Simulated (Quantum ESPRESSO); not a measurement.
Output of a Quantum ESPRESSO run (abridged):

```
     file Nb.pbe-spn-kjpaw_psl.0.3.0.UPF: wavefunction(s)  4S 4P renormalized
     file C.pbe-n-kjpaw_psl.1.0.0.UPF: wavefunction(s)  2S 2P renormalized
     G-vector sticks info
     --------------------
     sticks:   dense  smooth     PW     G-vecs:    dense   smooth      PW
     Sum         967     499    163                20179     7239    1363

     bravais-lattice index     =            2
     lattice parameter (alat)  =       8.4471  a.u.
     unit-cell volume          =     150.6812 (a.u.)^3
     number of atoms/cell      =            2
     number of atomic types    =            2
     number of electrons       =        17.00
     number of Kohn-Sham states=           13
     kinetic-energy cutoff     =      50.0000  Ry
     charge density cutoff     =     400.0000  Ry
     scf convergence threshold =      1.0E-10
     mixing beta               =       0.5000
     number of iterations used =            8  plain     mixing
     Exchange-correlation= SLA  PW   PBX  PBC
                           (   1   4   3   4   0   0   0)

     crystal axes: (cart. coord. in units of alat)
               a(1) = (  -0.500000   0.000000   0.500000 )
               a(2) = (   0.000000   0.500000   0.500000 )
               a(3) = (  -0.500000   0.500000   0.000000 )

     reciprocal axes: (cart. coord. in units 2 pi/alat)
               b(1) = ( -1.000000 -1.000000  1.000000 )
               b(2) = (  1.000000  1.000000  1.000000 )
               b(3) = ( -1.000000  1.000000 -1.000000 )

     ./Nb.pbe-spn-kjpaw_psl.0.3.0.UPF
     Pseudo is Projector augmented-wave + core cor, Zval = 13.0
     Shape of augmentation charge: PSQ
     Using radial grid of 1227 points,  6 beta functions with:
     Q(r) pseudized with 0 coefficients

     ./C.pbe-n-kjpaw_psl.1.0.0.UPF
     Pseudo is Projector augmented-wave + core cor, Zval =  4.0
     Shape of augmentation charge: PSQ
     Using radial grid of 1073 points,  4 beta functions with:
     Q(r) pseudized with 0 coefficients

     atomic species   valence    mass     pseudopotential
     Nb               13.00    92.90640     Nb( 1.00)
     C                 4.00    12.01100     C ( 1.00)

     48 Sym. Ops., with inversion, found

   Cartesian axes

     site n.     atom                  positions (alat units)
         1        Nb     tau(   1) = (   0.0000000   0.0000000   0.0000000  )
         2        C      tau(   2) = (  -0.5000000   0.5000000   0.5000000  )

     number of k points=   165  Fermi-Dirac smearing, width (Ry)=  0.0037

     Number of k-points >= 100: set verbosity='high' to print them.

     Dense  grid:    20179 G-vectors     FFT dimensions: (  40,  40,  40)

     Smooth grid:     7239 G-vectors     FFT dimensions: (  27,  27,  27)

     Initial potential from superposition of free atoms

     starting charge      16.9978, renormalised to      17.0000

     Self-consistent Calculation

     iteration #  1     ecut=    50.00 Ry     beta= 0.50
     Davidson diagonalization with overlap
     ethr =  1.00E-02,  avg # of iterations =  2.2

     total energy              =    -352.37597273 Ry
     estimated scf accuracy    <       1.06308536 Ry

     iteration #  2     ecut=    50.00 Ry     beta= 0.50
     Davidson diagonalization with overlap
     ethr =  6.25E-03,  avg # of iterations =  2.0

     total energy              =    -352.66310922 Ry
     estimated scf accuracy    <       0.67455314 Ry

     iteration #  3     ecut=    50.00 Ry     beta= 0.50
     Davidson diagonalization with overlap
     ethr =  3.97E-03,  avg # of iterations =  1.5

     total energy              =    -352.79093953 Ry
     estimated scf accuracy    <       0.00860656 Ry

   [... 26 blocks of this kind left out ...]

     iteration # 30     ecut=    50.00 Ry     beta= 0.50
     Davidson diagonalization with overlap
     ethr =  5.63E-10,  avg # of iterations =  1.7

     total energy              =    -352.78998061 Ry
     estimated scf accuracy    <          2.2E-09 Ry

     iteration # 31     ecut=    50.00 Ry     beta= 0.50
     Davidson diagonalization with overlap
     ethr =  1.28E-11,  avg # of iterations =  3.9

     End of self-consistent calculation

     Number of k-points >= 100: set verbosity='high' to print the bands.

     the Fermi energy is    18.9816 ev

!    total energy              =    -352.78998061 Ry
     estimated scf accuracy    <          3.3E-11 Ry
     smearing contrib. (-TS)   =      -0.00039943 Ry
     internal energy E=F+TS    =    -352.78958118 Ry

     The total energy is F=E-TS. E is the sum of the following terms:
     one-electron contribution =      -5.51312221 Ry
     hartree contribution      =      14.80780519 Ry
     xc contribution           =     -33.58845832 Ry
     ewald contribution        =    -113.83012644 Ry
     one-center paw contrib.   =    -214.66567940 Ry

     convergence has been achieved in  31 iterations

     Forces acting on atoms (cartesian axes, Ry/au):

     atom    1 type  1   force =     0.00000000    0.00000000    0.00000000
     atom    2 type  2   force =    -0.00000000    0.00000000   -0.00000000

     Total force =     0.000000     Total SCF correction =     0.000000

          total   stress  (Ry/bohr**3)                   (kbar)     P=       31.77
   0.00021595  -0.00000000  -0.00000000           31.77       -0.00       -0.00
  -0.00000000   0.00021595   0.00000000           -0.00       31.77        0.00
  -0.00000000   0.00000000   0.00021595           -0.00        0.00       31.77

   JOB DONE.
```

Problem. What input produced this log?

Solution. Other spellings and defaults could give the same log, and not every line can be read from it. The input that was run (DFT, PBE, plane waves, SSSP 1.1.2 efficiency (PBE) pseudopotentials):

```fortran
&control
  calculation = 'scf',
  outdir = './tmp',
  pseudo_dir = './',
  tprnfor = .true.,
  tstress = .true.,
/
&system
  ibrav = 2,
  celldm(1) = 8.447075777,
  nat = 2,
  ntyp = 2,
  ecutwfc = 50,
  ecutrho = 400,
  occupations = 'smearing',
  smearing = 'fermi-dirac',
  degauss = 0.0036749,
/
&electrons
  conv_thr = 1.0d-10,
  mixing_beta = 0.5,
/
ATOMIC_SPECIES
Nb    92.9064  Nb.pbe-spn-kjpaw_psl.0.3.0.UPF
C     12.0110  C.pbe-n-kjpaw_psl.1.0.0.UPF
ATOMIC_POSITIONS angstrom
Nb    0.000000000    0.000000000    0.000000000
C    -2.235000000    2.235000000    2.235000000
K_POINTS automatic
17 17 17  0 0 0
```

The starting cell has typed, rounded lattice constants, without a prior relaxation at this level. Spin polarisation is off. With a pressure of about 3 GPa the cell is away from its equilibrium volume at this level.
